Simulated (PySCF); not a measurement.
Gas-phase reaction: SnF4 + Br2 = SnBr2 + 4 F

Computed with PySCF (xtb for GFN2) and rigid-rotor harmonic-oscillator thermochemistry at 1 bar. † marks an energy on the PBE0/def2-TZVP geometry and frequencies; other levels use their own. MP2 and CCSD(T) freeze the core. Open shells (unrestricted): F (multiplicity 2, electronic degeneracy 6); the rest are closed-shell singlets. GFN2 has no spin-polarisation term. Spin-orbit splitting is ignored; it lowers the true energy and changes the entropy of F. Sn: scalar-relativistic def2 core potential, no spin-orbit coupling. Br: all electrons, no relativistic terms. MP2 isn't extrapolated to the basis-set limit; its ΔH°(298 K) is 1190.3 kJ in def2-SVP and 1274.3 kJ in def2-TZVPP. CCSD(T) isn't extrapolated to the basis-set limit; its ΔH°(298 K) is 1080.5 kJ in def2-SVP and 1183.7 kJ in def2-TZVPP. The harmonic model lacks anharmonicity and excited electronic states, which grow with temperature; levels with a mode under 35 cm⁻¹ are left out. Soft modes under 120 cm⁻¹ make the harmonic entropy rough for SnBr2.

ΔH° and ΔS° at 298 K: CCSD(T)/def2-SVP† 1080 kJ, 401 J/K; CCSD(T)/def2-TZVPP† 1184 kJ, 401 J/K; GFN2-xTB 900 kJ, 363 J/K; M06-2X/def2-TZVP† 1241 kJ, 401 J/K; MP2/def2-SVP† 1190 kJ, 401 J/K; MP2/def2-TZVPP† 1274 kJ, 401 J/K.

Task: With the heat capacities included, give log10 K (1 bar) at 600, 800, 1600, 1800, 2500 K from CCSD(T)/def2-SVP†, CCSD(T)/def2-TZVPP†, GFN2-xTB, M06-2X/def2-TZVP†, MP2/def2-SVP†, MP2/def2-TZVPP†.

Result: 
| T (K) | CCSD(T)/def2-SVP† | CCSD(T)/def2-TZVPP† | GFN2-xTB | M06-2X/def2-TZVP† | MP2/def2-SVP† | MP2/def2-TZVPP† |
|---|---|---|---|---|---|---|
| 600 | -73.0 | -82.0 | -59.4 | -86.9 | -82.5 | -89.9 |
| 800 | -49.4 | -56.2 | -39.8 | -59.9 | -56.6 | -62.1 |
| 1600 | -14.1 | -17.4 | -10.5 | -19.3 | -17.6 | -20.4 |
| 1800 | -10.1 | -13.1 | -7.2 | -14.8 | -13.3 | -15.8 |
| 2500 | -1.4 | -3.5 | 0.1 | -4.7 | -3.7 | -5.4 |
